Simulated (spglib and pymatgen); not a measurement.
Zn6Mo in Fm-3m

Space group Fm-3m (No. 225); a = b = c = 7.6274 Å, α = β = γ = 90.00°

```csv
atom,site,symmetry,x,y,z
Zn,24d,m.mm,0.0000,0.2500,0.2500
Mo,4a,m-3m,0.0000,0.0000,0.0000
```

Generate every atomic position in the conventional cell.

28 atoms, in fractional coordinates:

```tsv
atom	x	y	z
Zn	0.0000	0.2500	0.2500
Zn	0.0000	0.2500	0.7500
Zn	0.0000	0.7500	0.2500
Zn	0.0000	0.7500	0.7500
Zn	0.2500	0.0000	0.2500
Zn	0.2500	0.0000	0.7500
Zn	0.2500	0.2500	0.0000
Zn	0.2500	0.2500	0.5000
Zn	0.2500	0.5000	0.2500
Zn	0.2500	0.5000	0.7500
Zn	0.2500	0.7500	0.0000
Zn	0.2500	0.7500	0.5000
Zn	0.5000	0.2500	0.2500
Zn	0.5000	0.2500	0.7500
Zn	0.5000	0.7500	0.2500
Zn	0.5000	0.7500	0.7500
Zn	0.7500	0.0000	0.2500
Zn	0.7500	0.0000	0.7500
Zn	0.7500	0.2500	0.0000
Zn	0.7500	0.2500	0.5000
Zn	0.7500	0.5000	0.2500
Zn	0.7500	0.5000	0.7500
Zn	0.7500	0.7500	0.0000
Zn	0.7500	0.7500	0.5000
Mo	0.0000	0.0000	0.0000
Mo	0.0000	0.5000	0.5000
Mo	0.5000	0.0000	0.5000
Mo	0.5000	0.5000	0.0000
```

The structure is the DFT-relaxed one (GGA, GGA+U or r2SCAN) of Materials Project entry mp-972048. Worked out with spglib and pymatgen to 0.01 Å.
